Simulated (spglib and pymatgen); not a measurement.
**Li$_{2}$Sm$_{2}$Ge$_{3}$ in Cmcm**

Space group Cmcm (No. 63); a = 4.3795 Å, b = 18.5218 Å, c = 6.8666 Å, α = β = γ = 90.00°

| atom | site | symmetry | x | y | z |
|---|---|---|---|---|---|
| Li | 8f | m.. | 0.0000 | 0.1916 | 0.0614 |
| Sm | 4c | m2m | 0.0000 | 0.5529 | 0.2500 |
| Sm | 4c | m2m | 0.0000 | 0.3426 | 0.2500 |
| Ge | 8f | m.. | 0.0000 | 0.0622 | 0.5666 |
| Ge | 4c | m2m | 0.0000 | 0.7205 | 0.2500 |

Problem. Describe the stacking of atomic layers parallel to (011) and the surface mesh of an ideal cut.

Solution. Surface mesh 4.379 Å × 19.754 Å, angle 90.0°, area 86.51 Å². The stacking repeats (up to a lateral shift) every 3.219 Å. Layers (atoms within 0.1 Å grouped), per mesh:

| layer | height (Å) | atoms | gap to next (Å) |
|---|---|---|---|
| 1 | 0.00 | Sm | 0.34 |
| 2 | 0.34 | Li2 | 0.34 |
| 3 | 0.68 | Sm | 0.44 |
| 4 | 1.12 | Li Ge | 0.24 |
| 5 | 1.35 | Sm | 0.41 |
| 6 | 1.76 | Ge | 0.19 |
| 7 | 1.95 | Ge2 | 0.19 |
| 8 | 2.14 | Ge | 0.41 |
| 9 | 2.55 | Sm | 0.24 |
| 10 | 2.78 | Ge Li | 0.44 |

Structure: Materials Project mp-1104144, relaxed with DFT. Worked out with spglib and pymatgen to 0.01 Å.
